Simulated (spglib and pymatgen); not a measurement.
Film: HoFeC2, Amm2 (No. 38), a = 3.5758 Å, b = 4.5186 Å, c = 5.9557 Å, α = β = γ = 90.00°.

Substrate: InP, F-43m (No. 216), a = b = c = 5.9039 Å, α = β = γ = 90.00°; face (111).

How well do low-index faces of HoFeC2 match InP (111)? Give a small common cell within about 3 % in length and 1 % in angle.

Several could match; the one computed here: lattice matching after Zur and McGill, cells up to 250 Å², about 3 % in length and 1 % in angle, strain as put on the film; geometry alone, chemistry at the interface ignored.

```tsv
film face	film meshes	substrate meshes	area (Å²)	side 1 (Å)	side 2 (Å)	angle (°)	strain 1 (%)	strain 2 (%)
(100)	8	7	105.7	7.23	15.05	76.1	-2.3	+0.7
(010)	10	14	211.3	7.23	29.22	90.0	+1.1	-1.9
(001)	10	11	166.0	7.23	23.24	81.1	+1.1	+1.6
(110)	none	–	–	–	–	–	–	–
```

InP: Coordinates from mp-20351 of the Materials Project (computed, not measured).

Coordinates from mp-1018052 of the Materials Project (computed, not measured). By spglib and pymatgen, symprec 0.01 Å.
